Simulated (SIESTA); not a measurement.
SIESTA 5.4.2, DFT, PBE, numerical atomic orbitals DZP, PseudoDojo PBE standard norm-conserving (rewritten from UPF to PSML): Zn2SeS, atoms displaced (from the phase in space group 115, mp-1215430), 4 atoms. Basis and mesh were picked for this test and aren't claimed converged.

```
Property                                                Value
----------------------------  -------------------------------
cell                          3.91, 3.91, 5.52 Å; 90, 90, 90°
distance to the nearest atom                   2.33 to 2.41 Å
task                                                      scf
k mesh                                                  6×6×4
PAO.BasisSize                                             DZP
PAO.EnergyShift                                       0.01 Ry
MeshCutoff                                             300 Ry
ElectronicTemperature                                   300 K
MaxSCFIterations                                          200
SCF.DM.Tolerance                                       0.0001
Diag.ParallelOverK                                       true
SolutionMethod                               diagon (default)
Diag.Algorithm                   Divide-and-Conquer (default)
SCF.H.Tolerance                            0.001 eV (default)
k-points                                                   89
basis orbitals                                             69
electrons                                                  62
real-space mesh                                      48×48×60
```

Settings of this run: SCF.Mixer.Method = linear, SCF.Mixer.Weight = 0.25, SCF.Mixer.History = 6, SCF.Mix = Hamiltonian, SCF.Mixer.Restart = 0; 2 ranks.

```tsv
iteration	FreeEng (eV)	dDmax	dHmax (eV)
1	-14935.266053	0.937189	34.678511
2	-14970.450715	0.489051	7.111643
3	-14971.358351	0.099164	3.219627
4	-14971.517272	0.040552	1.573013
5	-14971.549877	0.017408	0.810952
6	-14971.557452	0.007960	0.440074
7	-14971.559518	0.005528	0.251631
8	-14971.560205	0.003940	0.192882
9	-14971.560482	0.002811	0.145037
10	-14971.560609	0.002005	0.107734
11	-14971.560673	0.001433	0.079555
12	-14971.560705	0.001028	0.058600
13	-14971.560722	0.000740	0.043135
14	-14971.560731	0.000534	0.031760
15	-14971.560736	0.000387	0.023400
16	-14971.560739	0.000281	0.017255
17	-14971.560740	0.000205	0.012735
18	-14971.560741	0.000150	0.009406
19	-14971.560741	0.000110	0.006952
20	-14971.560742	0.000080	0.005142
21	-14971.560742	0.000059	0.003805
22	-14971.560742	0.000044	0.002817
23	-14971.560742	0.000032	0.002086
24	-14971.560742	0.000024	0.001545
25	-14971.560742	0.000018	0.001145
26	-14971.560742	0.000013	0.000849
```

It converged after 26 SCF iterations.

**Question.** Which change of one setting makes this cycle converge in far fewer steps?

**Answer.** Several could match; the one computed here: SCF.Mixer.Method = Pulay (10 SCF iterations) or SCF.Mixer.Method = Broyden (10 SCF iterations), all else kept. The first change moves the result by: energy equal as printed, forces (largest component) 0.031 meV/Å, pressure under 0.001 GPa. Counts are of single runs.
